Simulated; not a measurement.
Input and output of a self-consistent single point for SnO (P1, 4 atoms in the cell) (unnamed code).

Method: PBE0, PAW files made with PBE (plane waves; the unnamed code).

```xyz
4
Lattice="3.8137 0.0000 0.0000 0.0000 3.8137 0.0000 0.0000 0.0000 4.8869" Properties=species:S:1:pos:R:3 pbc="T T T"
Sn    -0.0022     1.8692     1.1544
Sn     1.9025     0.0128     3.7037
O      1.9223     1.9298     0.0453
O     -0.0088     0.0019    -0.0165
```

Reference input (self-consistent single point, DFT, PBE0, plane waves, PAW files made with PBE): basis.ecutwfc = 420 eV; kpoints.mp_grid.grid = 4 4 3; kpoints.mp_grid.shift = 0.5 0.5 0.5; hamiltonian.xc = pbe0; hamiltonian.pseudopotentials = {kind: paw} (the program's default PAW files); scf.occupations.method = gaussian; scf.occupations.width = 0.02 eV. This run's input differs from it in these lines:

```diff
@@ -15,3 +15,3 @@
   mp_grid:
-    grid: [4, 4, 3]
+    grid: [6, 6, 5]
     shift: [0.5, 0.5, 0.5]
```

Output (repeated stretches shortened):

```
   [... inner SCF lines left out ...]
SCF 1 stopped early in 6 iterations: F = -13183.532835 eV  dr2 = 2.24e-5
Functional: x = 0.75 pbe(κ = 0.804, μ = 0.2195149727645171) + 0.25 exact, c = pbe(β = 0.06672455060314922)
Exchange kernel: α = 0.2500, full range, Wigner–Seitz truncation, v(0) = 18738.6604 eV·Å³, q-mesh 6×6×5, nearest image of the exchange supercell L = 22.88 Å, …
SCF 2 stopped early in 6 iterations: F = -13189.738969 eV  dr2 = 7.77e-6
hybrid outer 1: dexx = +2.522e-2 eV, tail = 1.44e-4 eV
   [... lines left out ...]
hybrid outer 2: dexx = +4.450e-6 eV, tail = 7.58e-8 eV, Δε = 2.40e-3 eV (about 7.21e-5 eV left of the loop's levels), ΔF = 6.17e-3 eV/Å (tail 1.10e-3)
Exchange kernel: α = 0.2500, full range, Wigner–Seitz truncation, v(0) = 18738.6604 eV·Å³, q-mesh 6×6×5, nearest image of the exchange supercell L = 22.88 Å, …
SCF 4 converged in 2 iterations: F = -13189.737941 eV  dr2 = 1.03e-9
hybrid outer 3: dexx = +4.114e-9 eV, tail = 2.20e-9 eV, Δε = 7.16e-5 eV (about 1.28e-5 eV left of the loop's levels), ΔF = 1.23e-4 eV/Å (tail 1.44e-4)
hybrid SCF converged: 3 outer / 16 inner (+6 warm-up), last move |dexx| = 4.11e-9 eV, tail = 2.20e-9 eV
Stability not checked (fock_operator)
Free energy (F): -13189.737941 eV
Frozen-core exchange: fock
Internal energy: -13189.737941 eV  (E = F + TS)
E sigma→0 (E₀):  -13189.737941 eV
Fermi energy:    9.933110 eV
--- Forces (eV/Å), atoms counted from 1 ---
  atom   1  Sn     0.03610212     0.18812286    -0.41599093
  atom   2  Sn     0.02120199    -0.06097249     0.84137641
  atom   3  O     -0.19206886    -0.17863814    -0.41160610
  atom   4  O      0.13476426     0.05148371    -0.01375877
--- Stress (GPa, compression-positive) ---
       -1.238962       0.002762       0.107573
        0.002762      -2.582364       0.381358
        0.107573       0.381358      -2.158726
  P = ⅓ Tr σ = -1.9934 GPa (-19.934 kbar)
  The stress holds the Pulay correction. Without it, at fixed plane waves, as pw.x and ABINIT print it: P = -2.1289 GPa
```

The run converged, with 22 iterations in all over 4 SCF loops. Against the reference run the free energy is nearly the same (within 1 meV/atom), the pressure hardly changes (-1.98 to -1.99 GPa), the largest force goes from 0.858 to 0.844 eV/Å and the gap on the mesh goes from 2.399 to 1.589 eV.

The starting cell comes from a database of computed structures (which also holds hypothetical and non-ambient phases and stackings), without a prior relaxation at this level. Its atoms were displaced at random from the sites of space group no. 129. The unnamed code's pressure includes its estimate of the finite-basis (Pulay) stress. The shifted mesh does not hold Γ, so a gap read on it misses any band edge there.

Cost on one core of a shared machine: roughly 7 min.

Keys are those of the unnamed code.
